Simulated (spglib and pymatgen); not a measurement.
## La3InN in Pm-3m

```cif
data_InLa3N
_chemical_formula_sum 'La3 In1 N1'
_space_group_name_H-M_alt 'Pm-3m'
_space_group_IT_number 221
_space_group_name_Hall '-P 4 2 3'
_cell_length_a 5.13784
_cell_length_b 5.13784
_cell_length_c 5.13784
_cell_angle_alpha 90.000
_cell_angle_beta 90.000
_cell_angle_gamma 90.000
loop_
_atom_site_label
_atom_site_type_symbol
_atom_site_symmetry_multiplicity
_atom_site_Wyckoff_symbol
_atom_site_fract_x
_atom_site_fract_y
_atom_site_fract_z
_atom_site_occupancy
La1 La 3 c 0.00000 0.50000 0.50000 1
In1 In 1 a 0.00000 0.00000 0.00000 1
N1 N 1 b 0.50000 0.50000 0.50000 1
```

### Question
Decompose the zone-centre vibrations into irreducible representations and say which are IR or Raman active.

### Answer
Point group m-3m, 5 atoms in the primitive cell, 15 modes. Γ = 4T1u + T2u. Acoustic: T1u. IR active: 3T1u. Raman active: none. Silent: T2u. (Labels as in phonopy's character tables, standard setting.)

Structure: Materials Project mp-20999, relaxed with DFT. (spglib and pymatgen; tolerance 0.01 Å.)
